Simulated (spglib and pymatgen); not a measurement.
Consider the following.

```
Tl3Cd2I7
1.0
   14.07168     0.00000     0.00000
    0.00000    15.16443     0.00000
    0.00000     0.00000     4.54072
Tl Cd I
6 4 14
Direct
  0.00000   0.50000   0.00000
  0.50000   0.00000   0.00000
  0.60767   0.36338   0.00000
  0.39233   0.63662   0.00000
  0.10767   0.13662   0.00000
  0.89233   0.86338   0.00000
  0.24543   0.88618   0.50000
  0.75457   0.11382   0.50000
  0.74543   0.61382   0.50000
  0.25457   0.38618   0.50000
  0.34025   0.30568   0.00000
  0.65975   0.69432   0.00000
  0.84025   0.19432   0.00000
  0.15975   0.80568   0.00000
  0.50000   0.50000   0.50000
  0.00000   0.00000   0.50000
  0.70409   0.93652   0.50000
  0.29591   0.06348   0.50000
  0.20409   0.56348   0.50000
  0.79591   0.43652   0.50000
  0.93498   0.68258   0.50000
  0.06502   0.31742   0.50000
  0.43498   0.81742   0.50000
  0.56502   0.18258   0.50000
```

Question: Determine the space group and list the independent atoms.

Answer: Orthorhombic, point group mmm, Pearson symbol oP24; the primitive cell holds 24 atoms. Sites, in one of the equivalent choices of origin:

Space group Pbam (No. 55); a = 14.072 Å, b = 15.164 Å, c = 4.541 Å, α = β = γ = 90.00°

| atom | site | symmetry | x | y | z |
|---|---|---|---|---|---|
| Tl | 2c | ..2/m | 0.0000 | 0.5000 | 0.0000 |
| Tl | 4g | ..m | 0.1077 | 0.1366 | 0.0000 |
| Cd | 4h | ..m | 0.2546 | 0.3862 | 0.5000 |
| I | 4g | ..m | 0.3402 | 0.3057 | 0.0000 |
| I | 2b | ..2/m | 0.5000 | 0.5000 | 0.5000 |
| I | 4h | ..m | 0.2959 | 0.0635 | 0.5000 |
| I | 4h | ..m | 0.0650 | 0.3174 | 0.5000 |

Coordinates from mp-28432 of the Materials Project (computed, not measured). Worked out with spglib and pymatgen to 0.01 Å.
